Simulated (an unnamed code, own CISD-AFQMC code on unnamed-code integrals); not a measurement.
CH2O2Si, SMILES `O=C[Si]O` (lower singlet; O–C–Si–O torsion 95°, C–Si–O–H torsion 8°) (charge 0, multiplicity 1). This singlet lies 1.20 eV below the relaxed triplet at the level frozen-core CCSD(T)/cc-pVTZ // PBE0-D3(BJ)/def2-TZVP (unnamed code).

Cartesian coordinates (Å):
```xyz
6

O     -1.1655     0.3211    -1.3753
C     -0.9728     0.1240    -0.1757
Si     0.2281    -1.2475    -0.7697
O      1.6612    -0.4151    -0.7508
H     -1.4981     0.7505     0.5701
H      1.7471     0.4670    -0.3842
```
Charge 0, multiplicity 1.

Frozen-core correlation energies in cc-pVDZ at a geometry from PBE0-D3(BJ)/def2-TZVP, on an HF energy of -477.66445 Ha (<S^2> = 0.00). Wave-function levels are from the unnamed code, the walk from an own CISD-AFQMC code on the unnamed code integrals (time step 0.005/Ha, trial state from CCSD amplitudes, largest double 0.06).

```csv
level,correlation energy (mHa)
MP2,-579.0
CCSD,-603.6
CCSD(T),-623.5
```

Question: What correlation energy does phaseless AFQMC give, and where does it lie among these levels?

Answer: -626.1 ± 0.4 mHa (one standard error). AFQMC minus each level: MP2 -47.0 mHa, CCSD -22.5 mHa, CCSD(T) -2.6 mHa.
